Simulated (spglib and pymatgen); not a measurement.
Input:

```yaml
crystal:
  lattice:
    - [6.03567, 0.00000, 0.00000]
    - [0.59967, 6.90713, 0.00000]
    - [0.61299, 0.62195, 9.93731]
  atoms:
    - { symbol: Cr, position: [0.50000, 0.00000, 0.00000] }
    - { symbol: Cr, position: [0.00000, 0.50000, 0.50000] }
    - { symbol: H, position: [0.75740, 0.14970, 0.17270] }
    - { symbol: H, position: [0.24260, 0.85030, 0.82730] }
    - { symbol: H, position: [0.10270, 0.13090, 0.59450] }
    - { symbol: H, position: [0.89730, 0.86910, 0.40550] }
    - { symbol: H, position: [0.25080, 0.63170, 0.28530] }
    - { symbol: H, position: [0.74920, 0.36830, 0.71470] }
    - { symbol: H, position: [0.09400, 0.47190, 0.23270] }
    - { symbol: H, position: [0.90600, 0.52810, 0.76730] }
    - { symbol: H, position: [0.32120, 0.39700, 0.30860] }
    - { symbol: H, position: [0.67880, 0.60300, 0.69140] }
    - { symbol: H, position: [0.24960, 0.27210, 0.67340] }
    - { symbol: H, position: [0.75040, 0.72790, 0.32660] }
    - { symbol: H, position: [0.89240, 0.15940, 0.02420] }
    - { symbol: H, position: [0.10760, 0.84060, 0.97580] }
    - { symbol: H, position: [0.68300, 0.31740, 0.05750] }
    - { symbol: H, position: [0.31700, 0.68260, 0.94250] }
    - { symbol: H, position: [0.33190, 0.21010, 0.52160] }
    - { symbol: H, position: [0.66810, 0.78990, 0.47840] }
    - { symbol: Br, position: [0.70390, 0.00470, 0.77260] }
    - { symbol: Br, position: [0.29610, 0.99530, 0.22740] }
    - { symbol: Br, position: [0.26580, 0.30630, 0.92920] }
    - { symbol: Br, position: [0.73420, 0.69370, 0.07080] }
    - { symbol: Br, position: [0.26170, 0.71520, 0.58620] }
    - { symbol: Br, position: [0.73830, 0.28480, 0.41380] }
    - { symbol: N, position: [0.18710, 0.49970, 0.31050] }
    - { symbol: N, position: [0.81290, 0.50030, 0.68950] }
    - { symbol: N, position: [0.19240, 0.25100, 0.58050] }
    - { symbol: N, position: [0.80760, 0.74900, 0.41950] }
    - { symbol: N, position: [0.73530, 0.17350, 0.07110] }
    - { symbol: N, position: [0.26470, 0.82650, 0.92890] }
```

Q: Find the space group, the conventional cell and the occupied Wyckoff positions.

A: Triclinic, point group -1, Pearson symbol aP32; the primitive cell holds 32 atoms. Sites, in one of the equivalent choices of origin:

Space group P-1 (No. 2); a = 6.0357 Å, b = 6.9331 Å, c = 9.9756 Å, α = 86.13°, β = 86.48°, γ = 85.04°

```csv
atom,site,symmetry,x,y,z
Cr,1d,-1,0.5000,0.0000,0.0000
Cr,1g,-1,0.0000,0.5000,0.5000
H,2i,1,0.7574,0.1497,0.1727
H,2i,1,0.1027,0.1309,0.5945
H,2i,1,0.2508,0.6317,0.2853
H,2i,1,0.0940,0.4719,0.2327
H,2i,1,0.3212,0.3970,0.3086
H,2i,1,0.2496,0.2721,0.6734
H,2i,1,0.8924,0.1594,0.0242
H,2i,1,0.6830,0.3174,0.0575
H,2i,1,0.3319,0.2101,0.5216
Br,2i,1,0.7039,0.0047,0.7726
Br,2i,1,0.7342,0.6937,0.0708
Br,2i,1,0.7383,0.2848,0.4138
N,2i,1,0.1871,0.4997,0.3105
N,2i,1,0.1924,0.2510,0.5805
N,2i,1,0.7353,0.1735,0.0711
```

The structure is the DFT-relaxed one (GGA, GGA+U or r2SCAN) of Materials Project entry mp-866468. Worked out with spglib and pymatgen to 0.01 Å.
